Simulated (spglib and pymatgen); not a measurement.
Simulated powder pattern, Co Kα, λ = 1.79026 Å (kinematic, ideal powder, no thermal factors, no anomalous dispersion; the 14 strongest lines at most, above 1 %, up to 2θ = 90°):

```tsv
2θ (°)	I/Imax (%)
25.14	15
31.09	26
34.65	39
36.21	33
38.10	51
39.61	64
43.59	100
47.48	53
52.67	30
64.59	13
64.77	13
68.05	25
73.61	30
88.30	16
```

Question: Which structure gives this pattern?
(A) ErTeAs, Pnma (No. 62), a = 7.4752 Å, b = 4.0355 Å, c = 9.8489 Å, α = β = γ = 90.00°
(B) Te7As5I, Cm (No. 8), a = 14.9148 Å, b = 4.0323 Å, c = 14.5723 Å, α = γ = 90.00°, β = 109.98°
(C) ErTlTe2, R-3m, hexagonal axes (No. 166), a = b = 4.4135 Å, c = 24.4853 Å, α = β = 90.00°, γ = 120.00°
(D) Er7(AgTe)2, Imm2 (No. 44), a = 4.0589 Å, b = 15.3517 Å, c = 9.6171 Å, α = β = γ = 90.00°

Answer: A, ErTeAs, Pnma (No. 62), a = 7.4752 Å, b = 4.0355 Å, c = 9.8489 Å, α = β = γ = 90.00°

Other candidates: ErTlTe2, DFT-relaxed, Materials Project mp-1007907; Er7(AgTe)2, DFT-relaxed, Materials Project mp-1213175; Te7As5I, DFT-relaxed, Materials Project mp-541032.

The structure is the DFT-relaxed one (GGA, GGA+U or r2SCAN) of Materials Project entry mp-1212634. Worked out with spglib and pymatgen to 0.01 Å.
